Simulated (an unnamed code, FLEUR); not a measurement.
A FLEUR input for a self-consistent single point of ScAl (P1, 2 atoms in the cell) (DFT, LDA (Perdew-Zunger), all-electron FLAPW (FLEUR), scalar-relativistic valence):

Input of the input generator:

```
scf ScAl
&input film=f /
6.3690384441 0.0000000000 0.0000000000
0.0000000000 6.3690384441 0.0000000000
0.0000000000 0.0000000000 6.3690384441
1.0
1.0 1.0 1.0

2
21 0.5034720000 0.4908020000 0.5041470000
13 -0.0034720000 0.0091980000 -0.0041470000

&comp jspins=1 /
&exco xctyp='pz' /
&kpt div1=9 div2=9 div3=9 /
&end /
```

```xml
<?xml version="1.0" encoding="UTF-8" standalone="no"?>
<fleurInput fleurInputVersion="0.39">
   <comment>
      scf ScAl                                                                                            
   </comment>
   <calculationSetup>
      <cutoffs Kmax="4.0" Gmax="12.0" GmaxXC="12.0" numbands="0"/>
      <scfLoop itmax="80" minDistance="0.00001" maxIterBroyd="40" imix="Anderson" alpha="0.05" precondParam="0.0" spinf="2.0"/>
      <coreElectrons ctail="T" frcor="F" kcrel="0" coretail_lmax="0"/>
      <xcFunctional name="pz" relativisticCorrections="F"/>
      <magnetism jspins="1"/>
      <soc l_soc="F" theta="0.0" phi="0.0" spav="F"/>
      <expertModes spex="0" secvar="F"/>
      <geometryOptimization l_f="T" forcealpha="1.0" forcemix="BFGS" epsdisp="0.00001" epsforce="0.00001"/>
      <ldaU l_linMix="F" mixParam="0.05" spinf="1.0"/>
   </calculationSetup>
   <cell>
      <bzIntegration valenceElectrons="14.0" mode="gauss" fermiSmearingEnergy="0.00734986">
         <kPointListSelection listName="default-1"/>
         <!-- k-points included here -->
         <xi:include xmlns:xi="http://www.w3.org/2001/XInclude" href="kpts.xml"> </xi:include>
      </bzIntegration>
      <!-- symmetry operations included here -->
      <xi:include xmlns:xi="http://www.w3.org/2001/XInclude" href="sym.xml"> </xi:include>
      <bulkLattice scale="1.0">
         <bravaisMatrix>
            <row-1>    6.3690384441000001     0.0000000000000000     0.0000000000000000</row-1>
            <row-2>    0.0000000000000000     6.3690384441000001     0.0000000000000000</row-2>
            <row-3>    0.0000000000000000     0.0000000000000000     6.3690384441000001</row-3>
         </bravaisMatrix>
      </bulkLattice>
   </cell>
   <atomSpecies>
      <species name="Scandium (Sc)" element="Sc" atomicNumber="21">
         <mtSphere radius="2.68" gridPoints="925" logIncrement="0.013"/>
         <atomicCutoffs lmax="10" lnonsphr="8"/>
         <electronConfig flipSpins="F">
            <coreConfig>(1s1/2) (2s1/2) (2p1/2) (2p3/2)</coreConfig>
            <valenceConfig>(3s1/2) (3p1/2) (3p3/2) (4s1/2) (3d3/2) (3d5/2)</valenceConfig>
            <stateOccupation state="(3d3/2)" spinUp="0.2" spinDown="0.2"/>
            <stateOccupation state="(3d5/2)" spinUp="0.3" spinDown="0.3"/>
         </electronConfig>
         <energyParameters s="4" p="4" d="3" f="4"/>
         <lo type="SCLO" l="0" n="3" eDeriv="0"/>
         <lo type="SCLO" l="1" n="3" eDeriv="0"/>
      </species>
      <species name="Aluminum (Al)" element="Al" atomicNumber="13">
         <mtSphere radius="1.99" gridPoints="687" logIncrement="0.017"/>
         <atomicCutoffs lmax="8" lnonsphr="6"/>
         <electronConfig flipSpins="F">
            <coreConfig>(1s1/2) (2s1/2) (2p1/2) (2p3/2)</coreConfig>
            <valenceConfig>(3s1/2) (3p1/2) (3p3/2)</valenceConfig>
            <stateOccupation state="(3p1/2)" spinUp="0.1666666666667" spinDown="0.1666666666667"/>
            <stateOccupation state="(3p3/2)" spinUp="0.3333333333333" spinDown="0.3333333333333"/>
         </electronConfig>
         <energyParameters s="3" p="3" d="3" f="4"/>
      </species>
   </atomSpecies>
   <atomGroups>
      <atomGroup species="Scandium (Sc)">
         <relPos label="                   1">-.4965280000 .4908020000 -.4958530000</relPos>
         <force calculate="T" relaxXYZ="TTT"/>
      </atomGroup>
      <atomGroup species="Aluminum (Al)">
         <relPos label="                   2">-.0034720000 .0091980000 -.0041470000</relPos>
         <force calculate="T" relaxXYZ="TTT"/>
      </atomGroup>
   </atomGroups>
   <output dos="F" band="F" slice="F">
      <checks vchk="F" cdinf="F"/>
      <bandDOS minEnergy="-.5*Htr" maxEnergy="0.5*Htr" sigma="0.015" storeEVData="T"/>
      <vacuumDOS vacdos="F" integ="F" star="F" nstars="0" locx1="0.0" locy1="0.0" locx2="0.0" locy2="0.0" nstm="0" tworkf="0.0"/>
      <unfoldingBand unfoldBand="F" supercellX="1" supercellY="1" supercellZ="1"/>
      <plotting iplot="0" polar="F">
         <plot TwoD="T" vec1="  1.0  0.0  0.0" vec2="  0.0  1.0  0.0" vec3="  0.0  0.0  1.0" zero="  0.0  0.0  0.0" file="plot"/>
      </plotting>
      <chargeDensitySlicing numkpt="0" minEigenval="0.0" maxEigenval="0.0" nnne="0" pallst="F"/>
      <specialOutput eonly="F"/>
      <magneticCircularDichroism mcd="F" energyLo="-10.0" energyUp="0.0"/>
   </output>
  <!-- We include the file relax.xml here to enable relaxations (see documentation) -->
  <xi:include xmlns:xi="http://www.w3.org/2001/XInclude" href="relax.xml"> <xi:fallback/> </xi:include>
</fleurInput>
```

Q: Give the unnamed-code input for the same structure, mesh, smearing and functional.

A: This is the input that was run; spellings and numerical settings could be chosen otherwise.

Input for the unnamed code:
```yaml
crystal:
  lattice:
    - [3.370350, 0.000000, 0.000000]
    - [0.000000, 3.370350, 0.000000]
    - [0.000000, 0.000000, 3.370350]
  atoms:
    - { symbol: Sc, position_ang: [1.696877, 1.654175, 1.699152] }
    - { symbol: Al, position_ang: [-0.011702, 0.031000, -0.013977] }
kpoints:
  mp_grid: { grid: [9, 9, 9] }
hamiltonian:
  xc: lda
  pseudopotentials: { paw: { folder: ./paw }, kind: paw }
scf:
  occupations: { method: gaussian, width: 0.0147 Ry }
output:
  forces: true
  eigenvalues: true
  stress: true
```

Basis, cutoffs, solver keys and any potentials are the target program's own. This input uses DFT, LDA (PW92), plane waves, PAW files made with PBE. LDA parametrisations can differ slightly between programs. The width in Ry is rounded to four decimals.

The starting cell comes from a database of computed structures (which also holds hypothetical and non-ambient phases and stackings), without a prior relaxation at this level. Its atoms were displaced at random from the sites of space group no. 221.
